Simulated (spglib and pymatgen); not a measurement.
Simulated powder pattern, Cu Kα1, λ = 1.54056 Å (kinematic, ideal powder, no thermal factors, no anomalous dispersion; the 14 strongest lines at most, above 1 %, up to 2θ = 90°):

```
2θ (°)  I/Imax (%)
------  ----------
19.49          3.6
22.31          8.0
25.04          6.3
37.39           26
39.44          2.3
39.58           27
42.51          100
55.58           15
67.45           16
73.83           18
79.75          2.6
81.13           18
83.07           13
85.25          2.7
```

**Question.** Which structure gives this pattern?
A. P2Pd, C2/c (No. 15), a = 6.8900 Å, b = 5.8575 Å, c = 5.8812 Å, α = γ = 90.00°, β = 121.70°
B. GePd5, C2/m (No. 12), a = 5.5414 Å, b = 7.7212 Å, c = 8.4933 Å, α = γ = 90.00°, β = 97.99°
C. Mg3Pd, P6₃/mmc (No. 194), a = b = 4.6349 Å, c = 8.3047 Å, α = β = 90.00°, γ = 120.00°
D. MgPd5, R32, hexagonal axes (No. 155), a = b = 4.8061 Å, c = 13.6489 Å, α = β = 90.00°, γ = 120.00°

**Answer.** D, MgPd5, R32, hexagonal axes (No. 155), a = b = 4.8061 Å, c = 13.6489 Å, α = β = 90.00°, γ = 120.00°

Other candidates: P2Pd, DFT-relaxed, Materials Project mp-28266; GePd5, DFT-relaxed, Materials Project mp-1103057; Mg3Pd, DFT-relaxed, Materials Project mp-1079229.

Structure: Materials Project mp-976976, relaxed with DFT. Worked out with spglib and pymatgen to 0.01 Å.
